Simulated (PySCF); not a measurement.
Gas-phase reaction: 2 WO₂F₂ + 2 O = W₂O₆ + 4 F, at 1200 K and a standard pressure of 1 bar. Level: PBE0/def2-TZVP.

Method: PySCF energies plus ideal-gas RRHO corrections (1 bar). Open shells (unrestricted): O (multiplicity 3, electronic degeneracy 9), F (multiplicity 2, electronic degeneracy 6); the rest are closed-shell singlets. Spin-orbit splitting is ignored; it lowers the true energy and changes the entropy of O, F. W: scalar-relativistic def2 core potential, no spin-orbit coupling. WO₂F₂, W₂O₆: computed as isolated molecules; such fragments, hydroxides, amides, oligomers or adducts are transient or little studied in the gas. The harmonic model lacks anharmonicity and excited electronic states, which grow with temperature; levels with a mode under 35 cm⁻¹ are left out. Soft modes under 120 cm⁻¹ make the harmonic entropy rough for W₂O₆.

```tsv
species	E (Ha)	H(1200 K) − E (kJ/mol)	S°(1200 K) (J/mol/K)
WO₂F₂	-417.24835	133.9	453.7
O	-75.01861	24.9	190.6
W₂O₆	-585.58312	227.3	619.3
F	-99.67619	24.9	189.4
```
E: electronic energy; H − E holds the zero-point and thermal terms. 1 Ha = 2625.5 kJ/mol.

Q: Work out ΔH°, ΔS°, ΔG° and log10 K from these numbers.

A: 1. ΔE = 1×(-585.58312) + 4×(-99.67619) − 2×(-417.24835) − 2×(-75.01861) = 0.24604 Ha = 646.0 kJ.
2. Δ(H − E) = 1×(227.3) + 4×(24.9) − 2×(133.9) − 2×(24.9) = 9.3 kJ, so ΔH° = 655.3 kJ.
3. ΔS° = 1×(619.3) + 4×(189.4) − 2×(453.7) − 2×(190.6) = 88.3 J/K; the number of gas molecules changes by +1.
4. ΔG° = ΔH° − TΔS° = 655.3 − 1200×(88.3)/1000 = 549.3 kJ.
5. log10 K = −ΔG°/(RT ln 10) = -23.91, with RT ln 10 = 22.97 kJ/mol; at standard pressures the reactants are favoured.
6. A shift of 10 kJ in ΔE would move log10 K by 0.44 here.
For scale, ΔH°(298 K) is 646 kJ at this level, 652 kJ at ωB97M-V/def2-TZVP†, and runs from 134 to 745 kJ over the 17 levels computed († marks an energy on the PBE0/def2-TZVP geometry).
